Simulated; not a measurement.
Output of an unnamed-code run (abridged):

```
WARN dft: RAYON_NUM_THREADS=1 ignored (pool sized by the plan → 1); use --threads N
Pseudopotentials: kind: paw
Pseudopotential: In, paw, valence charge 13
Pseudopotential: Sb, paw, valence charge 15
Crystal: 2 atoms, lattice volume = 57.829 Å³
Basis set: ecut = 420 eV, 1151 PW (Γ)
Bands: 18, of which v1, the nominal top of the filled ones, is band 14 counted from 1 (13 counted from 0)
Symmetry: 4 space group operations
Space group: Imm2 (ITA 44), of the structure as read, at distance tolerance 3.9e-5 Å
k-points: 95 of 512 (time reversal used)
PAW frozen core: In, regenerated for the run's functional, and the local potential with it
PAW frozen core: Sb, regenerated for the run's functional, and the local potential with it
Initial density: superposition of atomic densities (neutral atoms: chi_scale 0, normalization atom), corrected by the library's trained network
Initial wavefunctions: pseudopotential atomic-orbital guess
Eigensolver: davidson
Functional: x = slater, c = lda
SCF iter   1: F=—  HF=-11792.897187 eV  |F-HF|=—  |Δ(HF+E_count)|=         —  Δρ=6.85e-3  dr2=1.44e-2  ethr=1.77e-3  ⟨swp⟩=5.6  Hψ=8527  notcnv=0
all-band conjugate gradients solve this SCF's bands
preconditioner: auto → Kerker (q_TF=auto, 2.418 Å⁻¹)
SCF iter   2: F=—  HF=-11792.890160 eV  |F-HF|=—  |Δ(HF+E_count)|=   7.03e-3  Δρ=3.55e-3  dr2=3.75e-3  ethr=5.13e-5  ⟨swp⟩=2.2  Hψ=2995  notcnv=0
SCF iter   3: F=—  HF=-11792.888836 eV  |F-HF|=—  |Δ(HF+E_count)|=   1.32e-3  Δρ=4.54e-4  dr2=1.54e-4  ethr=1.34e-5  ⟨swp⟩=2.0  Hψ=2651  notcnv=0
SCF iter   4: F=—  HF=-11792.888791 eV  |F-HF|=—  |Δ(HF+E_count)|=   4.52e-5  Δρ=2.25e-4  dr2=2.67e-5  ethr=5.51e-7  ⟨swp⟩=2.0  Hψ=3030  notcnv=0
SCF iter   5: F=—  HF=-11792.888783 eV  |F-HF|=—  |Δ(HF+E_count)|=   7.94e-6  Δρ=5.50e-5  dr2=2.67e-6  ethr=9.55e-8  ⟨swp⟩=2.3  Hψ=3051  notcnv=0
SCF iter   6: F=—  HF=-11792.888783 eV  |F-HF|=—  |Δ(HF+E_count)|=   6.40e-7  Δρ=1.90e-5  dr2=1.88e-7  ethr=9.53e-9  ⟨swp⟩=2.3  Hψ=3006  notcnv=0
SCF iter   7: F=-11792.888783 eV  HF=-11792.888783 eV  |F-HF|=1.22e-8  |Δ(HF+E_count)|=   4.91e-8  Δρ=6.20e-6  dr2=1.44e-8  ethr=3.57e-10  ⟨swp⟩=5.5  Hψ=6599  notcnv=0
SCF 1 converged in 7 iterations: F = -11792.888783 eV  dr2 = 1.44e-8
SCF converged after 7 iterations
Free energy (F): -11792.888783 eV
Harris-Foulkes:  -11792.888783 eV  (|F-HF|=1.22e-8)
Internal energy: -11792.882680 eV  (E = F + TS)
E sigma→0 (E₀):  -11792.885731 eV
Entropy (-TS):   -0.006102 eV (-3.051 meV/atom)
Fermi energy:    9.054019 eV
--- Per-component energies (eV) ---
  E_band       = -210.130170
  E_kinetic    = 449.345220
  E_local      = -2701.041473  (includes V_loc(G=0)·N_el)
  E_nonlocal   = 735.499239
  E_hartree    = 1149.524571
  E_xc         = -351.122046
  E_vxc        = -197.931169  (∫ρ·V_xc dr)
  E_paw        = -8439.806899  (= ΣΔE_a)
  E_vpaw       = -795.056450  (= ΣTr[D̂ρ^β])
  E_aug_tail   = 0.000023  (compensation charges beyond the density's cutoff)
  E_ewald      = -2636.124674
  E_core_change = 0.843360  (= ΣΔE_core)
  E_smearing   = -0.006102  (= −TS)
  E_closure    = -0.000000  (closes the sum)
  Σ components = -11792.888783   (vs F -11792.888783, Δ=0.00e0)
--- Forces (eV/Å), atoms counted from 1 ---
  atom   1  In     0.00000000    -0.00000000    -0.01990369
  atom   2  Sb    -0.00000000     0.00000000     0.01990371
  max |Σ_I F_I| component: 1.99e-8 eV/Å
--- Stress (GPa, compression-positive) ---
       -5.854764       0.000000       0.000000
        0.000000      -6.330123       0.000000
        0.000000       0.000000      -2.327209
  P = ⅓ Tr σ = -4.8374 GPa (-48.374 kbar)
  The stress holds the Pulay correction. Without it, at fixed plane waves, as pw.x and ABINIT print it: P = -4.8656 GPa
--- Band table (eV; the first three rows and the last of 95) ---
  k-point 0: bands = ["-19.6089", "-19.5198", "-19.5161", "-19.5116", "-19.5033", "-5.4918", "-5.2253", "-5.2251", "-5.1387", "-5.1197", "-1.9804", "5.4093", "7.0391", "7.2719", "12.5071", "14.0121", "14.5960", "15.5143"]
  k-point 1: bands = ["-19.6089", "-19.5197", "-19.5161", "-19.5112", "-19.5032", "-5.4910", "-5.2296", "-5.2224", "-5.1385", "-5.1193", "-1.8809", "4.6008", "7.2992", "7.8181", "12.9512", "13.8726", "13.9821", "14.7983"]
  k-point 2: bands = ["-19.6088", "-19.5196", "-19.5162", "-19.5103", "-19.5031", "-5.4892", "-5.2402", "-5.2152", "-5.1382", "-5.1182", "-1.6022", "3.3663", "7.7131", "8.7373", "12.4210", "13.2357", "13.8718", "14.7610"]
  k-point 94: bands = ["-19.6087", "-19.5191", "-19.5180", "-19.5067", "-19.5025", "-5.4881", "-5.3333", "-5.1775", "-5.1326", "-5.1129", "-0.2531", "3.6320", "4.7177", "4.8600", "12.8239", "16.8916", "17.0292", "17.5704"]
```

The structure:

```
CELL_PARAMETERS angstrom
     -2.94117     3.09483     1.58830
      2.94117    -3.09483     1.58830
      2.94117     3.09483    -1.58830
ATOMIC_POSITIONS crystal
  In 0.61340 0.11340 0.50000
  Sb 0.15151 0.15151 0.00000
```

**Question.** Write an input that gives this output.

**Answer.** Other spellings and defaults could give the same log, and not every line can be read from it. The input that was run (DFT, LDA (PW92), plane waves, default PAW files made with PBE):

Input for the unnamed code:
```yaml
crystal:
  lattice:
    - [-2.941173, 3.094832, 1.588297]
    - [2.941173, -3.094832, 1.588297]
    - [2.941173, 3.094832, -1.588297]
  atoms:
    - { symbol: In, position: [0.613400, 0.113400, 0.500000] }
    - { symbol: Sb, position: [0.151510, 0.151510, 0.000000] }
basis:
  ecutwfc: 420.0
kpoints:
  mp_grid: { grid: [8, 8, 8] }
hamiltonian:
  xc: lda
  pseudopotentials: { kind: paw }
scf:
  occupations: { method: gaussian, width: 0.1 }
output:
  forces: true
  eigenvalues: true
  stress: true
```

The starting cell comes from a database of computed structures (which also holds hypothetical and non-ambient phases and stackings), without a prior relaxation at this level. Its lattice was rescaled by up to half a per cent. One atom was moved a little off its site on purpose. Spin-orbit coupling is off. With a pressure of about -5 GPa the cell is away from its equilibrium volume at this level. The unnamed code's pressure includes its estimate of the finite-basis (Pulay) stress. The run gives no clean gap (levels at the Fermi energy touch, overlap or are partly filled at this smearing), which alone does not show that the compound is a metal.

The unnamed code is a program for electronic structure.
